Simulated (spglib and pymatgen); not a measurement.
## Cu3P in P-3m1

Space group P-3m1 (No. 164); a = 4.022 Å, b = 4.022 Å, c = 7.105 Å, α = 90.00°, β = 90.00°, γ = 120.00°

```
atom  site  symmetry       x       y       z
----  ----  --------  ------  ------  ------
Cu      2d       3m.  0.6667  0.3333  0.4151
Cu      2d       3m.  0.6667  0.3333  0.0647
Cu      2c       3m.  0.0000  0.0000  0.2223
P       2d       3m.  0.3333  0.6667  0.2603
```

### Question
How many optical modes are there at Γ, of which symmetry, and which show in IR and Raman spectra?

### Answer
Point group -3m, 8 atoms in the primitive cell, 24 modes. Γ = 4A1g + 4Eg + 4A2u + 4Eu. Acoustic: A2u + Eu. IR active: 3A2u + 3Eu. Raman active: 4A1g + 4Eg. Silent: none. (Labels as in phonopy's character tables, standard setting.)

Structure: Materials Project mp-7540, relaxed with DFT. Worked out with spglib and pymatgen to 0.01 Å.
